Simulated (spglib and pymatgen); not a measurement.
# Pr(SiRu)2: one structure

The cell below is in an arbitrary setting: basis, origin, orientation and order of atoms are not standard.

```xyz
10
Lattice="2.1058 2.1058 4.9328 2.1058 -2.1058 4.9328 4.2115 0.0000 -9.8657" Properties=species:S:1:pos:R:3 pbc="T T T"
Pr     5.3054    -1.2716    -1.9014
Pr     3.1996     0.8342     3.0315
Ru     3.1996    -1.2716     5.4979
Ru     5.3054     0.8342     0.5651
Ru     3.1996    -1.2716     0.5651
Ru     5.3054     0.8342    -4.3678
Si     5.3054    -1.2716    -5.4690
Si     3.1996     0.8342    -3.2668
Si     3.1996     0.8342     6.5989
Si     3.1996     0.8342    -0.5361
```

Task: Reduce this cell to its standard setting and name the space group.

Result: Tetragonal, point group 4/mmm, Pearson symbol tI10; the primitive cell holds 5 atoms. Sites, in one of the equivalent choices of origin:

Space group I4/mmm (No. 139); a = 4.211 Å, b = 4.211 Å, c = 9.866 Å, α = 90.00°, β = 90.00°, γ = 90.00°

```csv
atom,site,symmetry,x,y,z
Pr,2a,4/mmm,0.0000,0.0000,0.0000
Si,4e,4mm,0.0000,0.0000,0.3616
Ru,4d,-4m2,0.0000,0.5000,0.2500
```

Coordinates from mp-4904 of the Materials Project (computed, not measured). By spglib and pymatgen, symprec 0.01 Å.
